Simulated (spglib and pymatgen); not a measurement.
## Zn$_{9}$Fe$_{4}$: one structure

The cell below is in an arbitrary setting: basis, origin, orientation and order of atoms are not standard.

```
CELL_PARAMETERS angstrom
      6.92710   -10.29910    -1.96400
      6.66740    -2.65167    -2.78063
      6.36006   -12.10296     5.49536
ATOMIC_POSITIONS crystal
  Fe 0.66633 0.34883 0.12706
  Fe 0.08401 0.72231 0.91822
  Fe 0.45749 0.13999 0.33590
  Fe 0.98759 0.81873 0.12706
  Fe 0.98759 0.13999 0.80580
  Fe 0.66633 0.81873 0.12706
  Fe 0.02381 0.78251 0.44832
  Fe 0.45749 0.34883 0.12706
  Zn 0.80479 0.64315 0.73702
  Zn 0.63467 0.42323 0.51710
  Zn 0.95239 0.49696 0.48403
  Zn 0.80479 0.00153 0.37864
  Zn 0.91791 0.24679 0.12706
  Zn 0.30936 0.49696 0.48403
  Zn 0.55953 0.88841 0.48544
  Zn 0.30936 0.85393 0.12706
  Zn 0.02330 0.78302 0.77009
  Zn 0.30795 0.24679 0.12706
  Zn 0.38027 0.78302 0.77009
  Zn 0.30795 0.88841 0.48544
  Zn 0.02330 0.42605 0.12706
  Zn 0.63467 0.17165 0.76868
  Zn 0.91791 0.49837 0.87548
  Zn 0.16317 0.00153 0.37864
  Zn 0.38309 0.17165 0.76868
  Zn 0.55953 0.49837 0.87548
```

Reduce this cell to its standard setting and name the space group.

Cubic, point group -43m, Pearson symbol cI52; the primitive cell holds 26 atoms. Sites, in one of the equivalent choices of origin:

Space group I-43m (No. 217); a = b = c = 8.8858 Å, α = β = γ = 90.00°

```tsv
atom	site	symmetry	x	y	z
Zn	24g	..m	0.1950	0.1950	0.4466
Zn	12e	2.mm	0.0000	0.0000	0.3570
Fe	8c	.3m	0.3956	0.3956	0.3956
Fe	8c	.3m	0.1606	0.1606	0.1606
```

Coordinates from mp-1207450 of the Materials Project (computed, not measured). (spglib and pymatgen; tolerance 0.01 Å.)
